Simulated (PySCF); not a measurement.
Gas-phase reaction: 2 GeH2Cl2 → GeH3Cl + GeHCl + Cl2

Computed with PySCF and rigid-rotor harmonic-oscillator thermochemistry at 1 bar. † marks an energy on the PBE0/def2-TZVP geometry and frequencies; other levels use their own. MP2 and CCSD(T) freeze the core. 6-31G* has spherical d functions here. All species are closed-shell singlets. B3LYP is the form with VWN-RPA correlation. Ge: all electrons, no relativistic terms. GeHCl: computed as isolated molecules; such fragments, hydroxides, amides, oligomers or adducts are transient or little studied in the gas. MP2 isn't extrapolated to the basis-set limit. CCSD(T) isn't extrapolated to the basis-set limit.

```json
[
 {"level": "B3LYP/6-31G*", "ΔH°(298 K), kJ": "[?]"},
 {"level": "BLYP/def2-TZVP†", "ΔH°(298 K), kJ": "[?]"},
 {"level": "CCSD(T)/def2-TZVPP†", "ΔH°(298 K), kJ": "433"},
 {"level": "HF/6-31G*", "ΔH°(298 K), kJ": "[?]"},
 {"level": "HF/def2-TZVP†", "ΔH°(298 K), kJ": "434"},
 {"level": "MP2/def2-SVP†", "ΔH°(298 K), kJ": "470"},
 {"level": "MP2/def2-TZVPP†", "ΔH°(298 K), kJ": "462"},
 {"level": "PBE0/def2-SVP†", "ΔH°(298 K), kJ": "439"},
 {"level": "LDA/def2-TZVP†", "ΔH°(298 K), kJ": "[?]"}
]
```

What belongs in the gaps?


- B3LYP/6-31G*, ΔH°(298 K), kJ: 389
- BLYP/def2-TZVP†, ΔH°(298 K), kJ: 352
- HF/6-31G*, ΔH°(298 K), kJ: 435
- LDA/def2-TZVP†, ΔH°(298 K), kJ: 426
